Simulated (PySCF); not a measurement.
Gas-phase reaction: SnF₂ + 4 ClF → SnCl₄ + 6 F

Computed with PySCF (xtb for GFN2) and rigid-rotor harmonic-oscillator thermochemistry at 1 bar. † marks an energy on the PBE0/def2-TZVP geometry and frequencies; other levels use their own. MP2 freezes the core. Open shells (unrestricted): F (multiplicity 2, electronic degeneracy 6); the rest are closed-shell singlets. GFN2 has no spin-polarisation term. Spin-orbit splitting is ignored; it lowers the true energy and changes the entropy of F. B3LYP is the form with VWN-RPA correlation. Sn: scalar-relativistic def2 core potential, no spin-orbit coupling. MP2 isn't extrapolated to the basis-set limit; its ΔH°(298 K) is 559.0 kJ in def2-SVP and 741.5 kJ in def2-TZVPP. The harmonic model lacks anharmonicity and excited electronic states, which grow with temperature; levels with a mode under 35 cm⁻¹ are left out. Soft modes under 120 cm⁻¹ make the harmonic entropy rough for SnCl₄.

ΔH° and ΔS° at 298 K: B3LYP/def2-TZVP† 764 kJ, 178 J/K; BLYP/def2-TZVP† 916 kJ, 178 J/K; GFN2-xTB 1045 kJ, 178 J/K; HF/def2-TZVP† -151 kJ, 178 J/K; MP2/def2-SVP† 559 kJ, 178 J/K.

Q: With the heat capacities included, give log10 K (1 bar) at 600, 800, 1200, 1400, 1600 K from B3LYP/def2-TZVP†, BLYP/def2-TZVP†, GFN2-xTB, HF/def2-TZVP†, MP2/def2-SVP†.

A: 
| T (K) | B3LYP/def2-TZVP† | BLYP/def2-TZVP† | GFN2-xTB | HF/def2-TZVP† | MP2/def2-SVP† |
|---|---|---|---|---|---|
| 600 | -56.7 | -70.0 | -81.3 | 22.9 | -38.9 |
| 800 | -39.8 | -49.7 | -58.2 | 19.9 | -26.4 |
| 1200 | -22.6 | -29.3 | -35.0 | 17.2 | -13.7 |
| 1400 | -17.7 | -23.4 | -28.4 | 16.4 | -10.1 |
| 1600 | -14.0 | -18.9 | -23.3 | 15.9 | -7.3 |
